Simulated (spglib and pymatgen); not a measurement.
# Tb₅S₇: a form to analyse

Input:

```
Tb5S7
1.0
    6.44287    -1.90919     0.00000
    6.44287     1.90919     0.00000
   -2.95542     0.00000    11.24572
Tb S
5 7
Direct
  0.00000   0.00000   0.00000
  0.88831   0.88831   0.57867
  0.11169   0.11169   0.42133
  0.69950   0.69950   0.81160
  0.30050   0.30050   0.18840
  0.50000   0.50000   0.50000
  0.34093   0.34093   0.94885
  0.65907   0.65907   0.05115
  0.04143   0.04143   0.78495
  0.95857   0.95857   0.21505
  0.74067   0.74067   0.35245
  0.25933   0.25933   0.64755
```

Q: Determine the space group and list the independent atoms.

A: Monoclinic, point group 2/m, Pearson symbol mS24; the primitive cell holds 12 atoms. Sites, in one of the equivalent choices of origin:

Space group C2/m (No. 12); a = 12.886 Å, b = 3.818 Å, c = 11.628 Å, α = γ = 90.00°, β = 104.72°

```json
[
 {"atom": "Tb", "site": "2a", "symmetry": "2/m", "x": "0.0000", "y": "0.0000", "z": "0.0000"},
 {"atom": "Tb", "site": "4i", "symmetry": "m", "x": "0.1117", "y": "0.0000", "z": "0.4213"},
 {"atom": "Tb", "site": "4i", "symmetry": "m", "x": "0.3005", "y": "0.0000", "z": "0.1884"},
 {"atom": "S", "site": "2d", "symmetry": "2/m", "x": "0.0000", "y": "0.5000", "z": "0.5000"},
 {"atom": "S", "site": "4i", "symmetry": "m", "x": "0.1591", "y": "0.5000", "z": "0.0512"},
 {"atom": "S", "site": "4i", "symmetry": "m", "x": "0.0414", "y": "0.0000", "z": "0.7850"},
 {"atom": "S", "site": "4i", "symmetry": "m", "x": "0.2593", "y": "0.0000", "z": "0.6475"}
]
```

Coordinates from mp-1095641 of the Materials Project (computed, not measured). Analysis: spglib and pymatgen, 0.01 Å.
